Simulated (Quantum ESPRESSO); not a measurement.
Field gradients of Rb2LiBiF6 from PBE PAW (JTH datasets; density from pw.x of a modified build of Quantum ESPRESSO, gradients reconstructed from it by a script). The input of pw.x:

```
&CONTROL
  calculation = 'scf'
  prefix = 'x'
  pseudo_dir = './pseudo'
  outdir = './out'
  tprnfor = .true.
/
&SYSTEM
  ibrav = 0
  nat = 10
  ntyp = 4
  ecutwfc = 45
  ecutrho = 180
  occupations = 'fixed'
  nbnd = 43
/
&ELECTRONS
  conv_thr = 1e-11
/
ATOMIC_SPECIES
Rb 85.468 Rb.GGA_PBE-JTH.UPF
Li 6.940 Li.GGA_PBE-JTH.UPF
Bi 208.980 Bi.GGA_PBE-JTH.UPF
F 18.998 F.GGA_PBE-JTH.UPF
CELL_PARAMETERS angstrom
    0.000000000000     4.426620000000     4.426620000000
    4.426620000000     0.000000000000     4.426620000000
    4.426620000000     4.426620000000     0.000000000000
ATOMIC_POSITIONS crystal
Rb     0.250000000000     0.250000000000     0.250000000000
Rb     0.750000000000     0.750000000000     0.750000000000
Li     0.500000000000     0.500000000000     0.500000000000
Bi     0.000000000000     0.000000000000     0.000000000000
F      0.257510000000     0.257510000000     0.742490000000
F      0.742490000000     0.742490000000     0.257510000000
F      0.742490000000     0.257510000000     0.257510000000
F      0.257510000000     0.742490000000     0.742490000000
F      0.257510000000     0.742490000000     0.257510000000
F      0.742490000000     0.257510000000     0.742490000000
K_POINTS automatic
5 5 5 0 0 0
```
Geometry: a computed entry of the Materials Project; it was not checked against measured cells. It is Rb2LiBiF6 in Fm-3m; whether this form has been observed was not checked. Stability against distortions was not tested.

Vzz is the sum of three terms, each taken along its main axis: the smooth valence density, the ions (nucleus and frozen core) with the augmentation charges of all other spheres, and the all-electron minus smooth density in the atom's own sphere. The split hangs on the datasets.  Cores are frozen. Against all-electron runs on small test molecules, this scheme's |Vzz| missed by −6 to +4 % (−29 % in KF) on F.

```tsv
site	smooth valence density	ions and other spheres	own sphere	Vzz (a.u.)
F (atoms 5, 6, 7, 8, 9, 10)	-0.037	0.143	___	___
```

Q: What belongs in the gaps?

A: 
- F (atoms 5, 6, 7, 8, 9, 10), own sphere: 0.460
- F (atoms 5, 6, 7, 8, 9, 10), Vzz (a.u.): 0.566
